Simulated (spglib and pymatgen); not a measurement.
## NaGaBP$_{2}$H$_{3}$O$_{10}$: one structure

```yaml
crystal:
  lattice:
    - [5.30054, -4.11888, 0.00000]
    - [5.30054, 4.11888, 0.00000]
    - [-4.10332, 0.00000, 8.24547]
  atoms:
    - { symbol: Na, position: [0.86970, 0.13030, 0.75000] }
    - { symbol: Na, position: [0.13030, 0.86970, 0.25000] }
    - { symbol: Ga, position: [0.50000, 0.00000, 0.00000] }
    - { symbol: Ga, position: [0.00000, 0.50000, 0.50000] }
    - { symbol: B, position: [0.53300, 0.46700, 0.25000] }
    - { symbol: B, position: [0.46700, 0.53300, 0.75000] }
    - { symbol: H, position: [0.00000, 0.50000, 0.00000] }
    - { symbol: H, position: [0.50000, 0.00000, 0.50000] }
    - { symbol: H, position: [0.69640, 0.32020, 0.07500] }
    - { symbol: H, position: [0.30360, 0.67980, 0.92500] }
    - { symbol: H, position: [0.67980, 0.30360, 0.42500] }
    - { symbol: H, position: [0.32020, 0.69640, 0.57500] }
    - { symbol: P, position: [0.16230, 0.29090, 0.17960] }
    - { symbol: P, position: [0.83770, 0.70910, 0.82040] }
    - { symbol: P, position: [0.70910, 0.83770, 0.32040] }
    - { symbol: P, position: [0.29090, 0.16230, 0.67960] }
    - { symbol: O, position: [0.27340, 0.08340, 0.81090] }
    - { symbol: O, position: [0.72660, 0.91660, 0.18910] }
    - { symbol: O, position: [0.91660, 0.72660, 0.68910] }
    - { symbol: O, position: [0.08340, 0.27340, 0.31090] }
    - { symbol: O, position: [0.31540, 0.46800, 0.25260] }
    - { symbol: O, position: [0.68460, 0.53200, 0.74740] }
    - { symbol: O, position: [0.53200, 0.68460, 0.24740] }
    - { symbol: O, position: [0.46800, 0.31540, 0.75260] }
    - { symbol: O, position: [0.57150, 0.30470, 0.10030] }
    - { symbol: O, position: [0.42850, 0.69530, 0.89970] }
    - { symbol: O, position: [0.69530, 0.42850, 0.39970] }
    - { symbol: O, position: [0.30470, 0.57150, 0.60030] }
    - { symbol: O, position: [0.97040, 0.36220, 0.04420] }
    - { symbol: O, position: [0.02960, 0.63780, 0.95580] }
    - { symbol: O, position: [0.63780, 0.02960, 0.45580] }
    - { symbol: O, position: [0.36220, 0.97040, 0.54420] }
    - { symbol: O, position: [0.28340, 0.06840, 0.11220] }
    - { symbol: O, position: [0.71660, 0.93160, 0.88780] }
    - { symbol: O, position: [0.93160, 0.71660, 0.38780] }
    - { symbol: O, position: [0.06840, 0.28340, 0.61220] }
```

### Question
Find the space group, the conventional cell and the occupied Wyckoff positions.

### Answer
Monoclinic, point group 2/m, Pearson symbol mS72; the primitive cell holds 36 atoms. Sites, in one of the equivalent choices of origin:

Space group C2/c (No. 15); a = 10.601 Å, b = 8.238 Å, c = 9.210 Å, α = γ = 90.00°, β = 116.46°

| atom | site | symmetry | x | y | z |
|---|---|---|---|---|---|
| Na | 4e | 2 | 0.0000 | 0.1303 | 0.2500 |
| Ga | 4c | -1 | 0.2500 | 0.2500 | 0.0000 |
| B | 4e | 2 | 0.0000 | 0.5330 | 0.2500 |
| H | 4d | -1 | 0.2500 | 0.2500 | 0.5000 |
| H | 8f | 1 | 0.0083 | 0.6881 | 0.0750 |
| P | 8f | 1 | 0.2266 | 0.0643 | 0.6796 |
| O | 8f | 1 | 0.3216 | 0.4050 | 0.1891 |
| O | 8f | 1 | 0.1083 | 0.4237 | 0.2474 |
| O | 8f | 1 | 0.4381 | 0.1334 | 0.1003 |
| O | 8f | 1 | 0.1663 | 0.1959 | 0.5442 |
| O | 8f | 1 | 0.1759 | 0.1075 | 0.1122 |

Structure: Materials Project mp-1199672, relaxed with DFT. By spglib and pymatgen, symprec 0.01 Å.
